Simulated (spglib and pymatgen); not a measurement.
**BaSnF6 in R-3**

Space group R-3, hexagonal axes (No. 148); a = b = 7.4026 Å, c = 7.4062 Å, α = β = 90.00°, γ = 120.00°

```csv
atom,site,symmetry,x,y,z
Ba,3a,-3.,0.0000,0.0000,0.0000
Sn,3b,-3.,0.0000,0.0000,0.5000
F,18f,1,0.2691,0.4318,0.0012
```

Q: What layers does a cut along (100) meet, and what is the surface unit cell?

A: Surface mesh 7.403 Å × 7.406 Å, angle 90.0°, area 54.82 Å². The stacking repeats (up to a lateral shift) every 2.137 Å. Layers (atoms within 0.1 Å grouped), per mesh:

```csv
layer,height (Å),atoms,formal charge,gap to next (Å)
1,0.03,F2,-2,0.44
2,0.46,F,-1,0.22
3,0.68,F,-1,0.41
4,1.09,Ba Sn,+6,0.41
5,1.51,F,-1,0.22
6,1.72,F,-1,0.44
```

With formal charges Ba +2, Sn +4, F -1: every repeat unit of whole layers carries a dipole, Tasker type III (polar); the ideal cut needs charge compensation.

Structure: Materials Project mp-8290, relaxed with DFT. (spglib and pymatgen; tolerance 0.01 Å.)
